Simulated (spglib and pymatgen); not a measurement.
Ti2BRh6: one structure

```yaml
crystal:
  lattice:
    - [0.00000, 3.92184, 3.92184]
    - [3.92184, 0.00000, 3.92184]
    - [3.92184, 3.92184, 0.00000]
  atoms:
    - { symbol: Ti, position: [0.25000, 0.25000, 0.25000] }
    - { symbol: Ti, position: [0.75000, 0.75000, 0.75000] }
    - { symbol: B, position: [0.50000, 0.50000, 0.50000] }
    - { symbol: Rh, position: [0.75822, 0.24178, 0.75822] }
    - { symbol: Rh, position: [0.24178, 0.75822, 0.24178] }
    - { symbol: Rh, position: [0.75822, 0.24178, 0.24178] }
    - { symbol: Rh, position: [0.24178, 0.75822, 0.75822] }
    - { symbol: Rh, position: [0.75822, 0.75822, 0.24178] }
    - { symbol: Rh, position: [0.24178, 0.24178, 0.75822] }
```

Question: Give the reciprocal lattice vectors (with 2π) and the volume of the Brillouin zone.

Answer: rows in 1/Å:
```
-0.8011   0.8011   0.8011
 0.8011  -0.8011   0.8011
 0.8011   0.8011  -0.8011
```

Zone volume 2.056 Å⁻³.

Question: Reduce the Γ-centred 10×10×10 Monkhorst–Pack mesh by symmetry and time reversal: how many points are left?

Answer: 47 of 1000.

Question: Which high-symmetry points and path would a band plot use?

Answer: One answer among several that fit: the path of Hinuma et al. (seekpath, lattice type cF2): Γ–X, X–U, K–Γ, Γ–L, L–W, W–X.

| point | k1 | k2 | k3 |
|---|---|---|---|
| Γ | 0.0000 | 0.0000 | 0.0000 |
| X | 0.5000 | 0.0000 | 0.5000 |
| U | 0.6250 | 0.2500 | 0.6250 |
| K | 0.3750 | 0.3750 | 0.7500 |
| L | 0.5000 | 0.5000 | 0.5000 |
| W | 0.5000 | 0.2500 | 0.7500 |

Coordinates from mp-571126 of the Materials Project (computed, not measured). (spglib and pymatgen; tolerance 0.01 Å.)
